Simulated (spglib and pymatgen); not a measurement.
# BaTm2ZnO5 in Pnma

```cif
data_Ba4O20Tm8Zn4
_chemical_formula_sum 'Ba4 Tm8 Zn4 O20'
_space_group_name_H-M_alt 'Pnma'
_space_group_IT_number 62
_space_group_name_Hall '-P 2ac 2n'
_cell_length_a 12.30352
_cell_length_b 5.70235
_cell_length_c 7.06471
_cell_angle_alpha 90.000
_cell_angle_beta 90.000
_cell_angle_gamma 90.000
loop_
_atom_site_label
_atom_site_type_symbol
_atom_site_symmetry_multiplicity
_atom_site_Wyckoff_symbol
_atom_site_fract_x
_atom_site_fract_y
_atom_site_fract_z
_atom_site_occupancy
Ba1 Ba 4 c 0.10190 0.75000 0.07818 1
Tm1 Tm 4 c 0.07433 0.25000 0.40054 1
Tm2 Tm 4 c 0.29181 0.25000 0.11944 1
Zn1 Zn 4 c 0.15026 0.25000 0.80852 1
O1 O 4 c 0.10168 0.25000 0.07924 1
O2 O 8 d 0.22453 0.00122 0.36118 1
O3 O 8 d 0.43375 0.00044 0.16132 1
```

Problem. Do the factor-group analysis of the Γ-point phonons.

Solution. Point group mmm, 36 atoms in the primitive cell, 108 modes. Γ = 16Ag + 11B1g + 16B2g + 11B3g + 11Au + 16B1u + 11B2u + 16B3u. Acoustic: B1u + B2u + B3u. IR active: 15B1u + 10B2u + 15B3u. Raman active: 16Ag + 11B1g + 16B2g + 11B3g. Silent: 11Au. (Labels as in phonopy's character tables, standard setting.)

Structure: Materials Project mp-6250, relaxed with DFT. Worked out with spglib and pymatgen to 0.01 Å.
